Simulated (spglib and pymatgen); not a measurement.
Te2Ru structure problem

This cell was written in a non-standard basis with a shifted origin.

```
Te2Ru
1.0
    0.00000    -6.43879     0.00000
    6.43879    -6.43879     0.00000
    6.43879     0.00000     6.43879
Ru Te
4 8
Direct
  0.09264   0.01334   0.71393
  0.09264   0.51334   0.71393
  0.09264   0.51334   0.21393
  0.09264   0.01334   0.21393
  0.71941   0.75980   0.34070
  0.46587   0.26688   0.08716
  0.21233   0.76688   0.58716
  0.71941   0.01334   0.84070
  0.46587   0.51334   0.34070
  0.97295   0.25980   0.84070
  0.71941   0.51334   0.08716
  0.46587   0.01334   0.58716
```

Question: Find the space group, the conventional cell and the occupied Wyckoff positions.

Answer: Cubic, point group m-3, Pearson symbol cP12; the primitive cell holds 12 atoms. Sites, in one of the equivalent choices of origin:

Space group Pa-3 (No. 205); a = b = c = 6.4388 Å, α = β = γ = 90.00°

```csv
atom,site,symmetry,x,y,z
Te,8c,.3.,0.3732,0.3732,0.3732
Ru,4a,.-3.,0.0000,0.0000,0.0000
```

Structure: Materials Project mp-1848, relaxed with DFT. (spglib and pymatgen; tolerance 0.01 Å.)
